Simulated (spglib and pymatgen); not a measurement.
## Y₄Si₅Rh₉: one structure

```cif
data_Rh27Si15Y12
_chemical_formula_sum 'Y12 Si15 Rh27'
_space_group_name_H-M_alt 'R-3m :H'
_space_group_IT_number 166
_space_group_name_Hall '-R 3 2"'
_cell_length_a 5.51121
_cell_length_b 5.51121
_cell_length_c 33.48485
_cell_angle_alpha 90.000
_cell_angle_beta 90.000
_cell_angle_gamma 120.000
loop_
_atom_site_label
_atom_site_type_symbol
_atom_site_symmetry_multiplicity
_atom_site_Wyckoff_symbol
_atom_site_fract_x
_atom_site_fract_y
_atom_site_fract_z
_atom_site_occupancy
Y1 Y 6 c 0.00000 0.00000 0.05106 1
Y2 Y 6 c 0.00000 0.00000 0.14880 1
Si1 Si 6 c 0.00000 0.00000 0.27831 1
Si2 Si 3 b 0.00000 0.00000 0.50000 1
Si3 Si 6 c 0.00000 0.00000 0.38817 1
Rh1 Rh 18 h 0.00079 0.50039 0.10813 1
Rh2 Rh 9 e 0.00000 0.50000 0.00000 1
```

### Question
List the strongest reflections for Co Kα radiation (λ = 1.79026 Å).

### Answer
Simulated powder pattern, Co Kα, λ = 1.79026 Å (kinematic, ideal powder, no thermal factors, no anomalous dispersion; the 30 strongest lines at most, above 1 %, up to 2θ = 90°):

```
2θ (°)  d (Å)  I/Imax (%)                    hkl
------  -----  ----------  ---------------------
21.84   4.725         4.3             (1 0 -1 1)
22.49   4.590         3.2             (0 1 -1 2)
27.84   3.721          32                 (0009)
33.05   3.147          14             (0 1 -1 8)
37.91   2.756         5.1             (1 1 -2 0)
38.12   2.741          48            (1 0 -1 10)
40.82   2.567          25            (0 1 -1 11)
44.18   2.380         100             (0 2 -2 1)
44.53   2.363          27             (2 0 -2 2)
45.91   2.295          10             (0 2 -2 4)
46.93   2.248         8.9             (2 0 -2 5)
47.69   2.214          83             (1 1 -2 9)
49.49   2.138         4.2            (0 1 -1 14)
49.57   2.135          12             (0 2 -2 7)
51.16   2.073          34             (2 0 -2 8)
54.33   1.961         3.2            (1 1 -2 12)
54.85   1.943          18            (0 2 -2 10)
56.93   1.878         3.7            (2 0 -2 11)
57.53   1.860          19             (0 0 0 18)
58.90   1.821         5.3            (0 1 -1 17)
65.41   1.657         3.7             (1 2 -3 8)
68.61   1.588          17            (2 1 -3 10)
70.45   1.552          10            (1 2 -3 11)
72.21   1.519         6.0            (2 0 -2 17)
75.46   1.463          22  (0 3 -3 9)+(3 0 -3 9)
78.31   1.418          22            (0 2 -2 19)
81.03   1.378          36             (2 2 -4 0)
81.55   1.371          16            (2 0 -2 20)
84.58   1.330         3.8            (1 2 -3 17)
87.70   1.292         7.7             (2 2 -4 9)
```

Structure: Materials Project mp-569280, relaxed with DFT. Analysis: spglib and pymatgen, 0.01 Å.
